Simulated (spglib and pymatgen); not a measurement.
```
CELL_PARAMETERS angstrom
      4.08497     0.00000     0.00000
      0.00000     4.08497     0.00000
      0.00000     0.00000     6.82919
ATOMIC_POSITIONS crystal
  Pr 0.00000 0.50000 0.17507
  Pr 0.50000 0.00000 0.82493
  Cl 0.00000 0.50000 0.62796
  Cl 0.50000 0.00000 0.37204
  O  0.50000 0.50000 0.00000
  O  0.00000 0.00000 0.00000
```

Give the reciprocal lattice vectors (with 2π) and the volume of the Brillouin zone.

rows in 1/Å:
```
1.5381  0.0000  0.0000
0.0000  1.5381  0.0000
0.0000  0.0000  0.9200
```

Zone volume 2.177 Å⁻³.

How many irreducible k-points remain of a Γ-centred 8×8×6 mesh, with time reversal?

60 of 384.

Structure: Materials Project mp-27984, relaxed with DFT. Analysis: spglib and pymatgen, 0.01 Å.
